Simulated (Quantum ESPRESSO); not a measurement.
Short convergence ladders for BaTiO3 (P4mm, 5 atoms in the cell)

```yaml
crystal:
  lattice:
    - [4.01200, 0.00000, 0.00000]
    - [0.00000, 4.01200, 0.00000]
    - [0.00000, 0.00000, 4.01200]
  atoms:
    - { symbol: Ba, position: [0.00000, 0.00000, 0.01246] }
    - { symbol: Ti, position: [0.50000, 0.50000, 0.50000] }
    - { symbol: O, position: [0.50000, 0.00000, 0.50000] }
    - { symbol: O, position: [0.00000, 0.50000, 0.50000] }
    - { symbol: O, position: [0.50000, 0.50000, 0.00000] }
```

Base method: PBE, PseudoDojo stringent norm-conserving (PBE) pseudopotentials (plane waves; Quantum ESPRESSO).

Base settings: ecutwfc = 95 Ry; occupations = smearing; smearing = fermi-dirac; degauss = 0.000734986 Ry; potentials = {Ba: Ba.upf, Ti: Ti.upf, O: O.upf}; K_POINTS = automatic 3 3 3 0 0 0; conv_thr = 1e-10 Ry; mixing_beta = 0.3.

The count of work is k-points × plane waves × bands × iterations; it is no time. 

**Shifted k-point meshes**

| K_POINTS | free energy less the last step's (meV/atom) | pressure (GPa) | largest difference of a force vector from the last step's (eV/Å) | count of work / last |
|---|---|---|---|---|
| automatic 2 2 2 1 1 1 | -72.87 | 0.03 | 0.033 | 0.0025 |
| automatic 3 3 3 1 1 1 | -14.35 | 0.51 | 0.005 | 0.015 |
| automatic 4 4 4 1 1 1 | -2.78 | 0.63 | 0.002 | 0.015 |
| automatic 5 5 5 1 1 1 | -0.55 | 0.65 | 0.001 | 0.047 |
| automatic 6 6 6 1 1 1 | -0.12 | 0.66 | 0.000 | 0.047 |
| automatic 8 8 8 1 1 1 | -0.01 | 0.66 | 0.000 | 0.11 |
| automatic 10 10 10 1 1 1 | 0.00 | 0.66 | 0.000 | 0.18 |
| automatic 12 12 12 1 1 1 | 0.00 | 0.66 | 0.000 | 0.31 |
| automatic 18 18 18 1 1 1 | 0.00 | 0.66 | 0.000 | 1.0 |

Coarsest K_POINTS that holds the forces within 0.02 eV/Å of the last step, with all finer ones: automatic 3 3 3 1 1 1, at 0.015 of the last step's count of work; the step before is off by 0.033 eV/Å.

Coarsest K_POINTS that holds the pressure within 0.5 GPa of the last step, with all finer ones: automatic 3 3 3 1 1 1, at 0.015 of the last step's count of work; the step before is off by 0.63 GPa.

Coarsest K_POINTS that holds the free energy within 5 meV/atom of the last step, with all finer ones: automatic 4 4 4 1 1 1, at 0.015 of the last step's count of work; the step before is off by 14 meV/atom.

**The width of Fermi-Dirac smearing**

The mesh stays at the base's, so the ladder's end is converged at best in this setting alone.

| degauss | free energy less the last step's (meV/atom) | pressure (GPa) | largest difference of a force vector from the last step's (eV/Å) |
|---|---|---|---|
| 0.073499 Ry | -337.19 | 8.60 | 0.020 |
| 0.036749 Ry | -39.18 | 2.29 | 0.007 |
| 0.0147 Ry | -0.57 | 0.95 | 0.000 |
| 0.0073499 Ry | 0.00 | 0.91 | 0.000 |
| 0.00147 Ry | 0.00 | 0.91 | 0.000 |

Widest degauss that holds the forces within 0.01 eV/Å of the last step, with all finer ones: 0.036749 Ry; the step before is off by 0.020 eV/Å.

Widest degauss that holds the pressure within 0.05 GPa of the last step, with all finer ones: 0.0147 Ry; the step before is off by 1.4 GPa.

Widest degauss that holds the free energy within 1 meV/atom of the last step, with all finer ones: 0.0147 Ry; the step before is off by 39 meV/atom.

On the base run: the starting cell has typed, rounded lattice constants, without a prior relaxation at this level. Its lattice was rescaled by up to half a per cent. One atom was moved a little off its site on purpose.
